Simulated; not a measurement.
Bond stretch in BH, singlet.

CASSCF(4,5)/cc-pVDZ; RCCSD = CCSD on RHF/cc-pVDZ, frozen core.

The active space was taken from AVAS on the full valence shells. The lowest solution found at each distance is kept, so the active orbitals can change their character along the curve. Natural occupation numbers of the active orbitals and the T1 diagnostic of RCCSD:

| R / Å | occupations | T1 |
|---|---|---|
| 0.98 | 1.99 1.84 0.08 0.08 0.01 | 0.012 |
| 1.05 | 1.99 1.85 0.08 0.08 0.01 | 0.012 |
| 1.11 | 1.99 1.85 0.08 0.08 0.01 | 0.012 |
| 1.18 | 1.98 1.85 0.07 0.07 0.02 | 0.013 |
| 1.22 | 1.98 1.85 0.07 0.07 0.02 | 0.013 |
| 1.24 | 1.98 1.85 0.07 0.07 0.02 | 0.013 |
| 1.26 | 1.98 1.85 0.07 0.07 0.02 | 0.013 |
| 1.31 | 1.98 1.85 0.07 0.07 0.02 | 0.014 |
| 1.39 | 1.97 1.85 0.07 0.07 0.03 | 0.014 |
| 1.43 | 1.97 1.86 0.07 0.07 0.03 | 0.015 |
| 1.56 | 1.96 1.86 0.07 0.07 0.05 | 0.016 |
| 1.65 | 1.95 1.86 0.07 0.07 0.06 | 0.018 |
| 1.87 | 1.92 1.85 0.10 0.07 0.07 | 0.024 |
| 2.08 | 1.90 1.83 0.15 0.06 0.06 | 0.034 |
| 2.20 | 1.89 1.80 0.18 0.06 0.06 | 0.041 |
| 2.51 | 1.89 1.69 0.30 0.06 0.06 | — |
| 2.72 | 1.89 1.60 0.40 0.06 0.06 | — |
| 3.03 | 1.89 1.45 0.55 0.06 0.06 | — |
| 3.37 | 1.89 1.31 0.69 0.06 0.06 | — |

Dashes: no converged value, or the column stops at the first point that the program doubted or that broke a chosen test of continuity, which isn't proof of a fault.

The T1 diagnostic of CCSD on the restricted reference of RCCSD exceeds 0.045 at 2.51 to 4.98 Å.
